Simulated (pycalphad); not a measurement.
## Phase fractions of Al-26.89Zn-1.822Sn (wt.%)

All values are pycalphad results on the COST 507 light-alloy database (1999) (1 atm), not direct measurements. These are 1990s assessments: newer ones move some temperatures and phases. Phase fractions are per mole of atoms.

```
T (K)  liquid    fcc  hcp (Zn)  bct (Sn)
-----  ------  -----  --------  --------
900     1.000      -         -         -
860     0.456  0.544         -         -
820     0.122  0.878         -         -
780     0.047  0.953         -         -
740     0.027  0.973         -         -
700     0.019  0.981         -         -
660     0.014  0.986         -         -
620     0.011  0.989         -         -
580     0.009  0.991         -         -
540     0.007  0.981     0.012         -
500     0.006  0.933     0.061         -
460         -  0.907     0.088     0.005
420         -  0.890     0.105     0.005
380         -  0.878     0.117     0.005
```
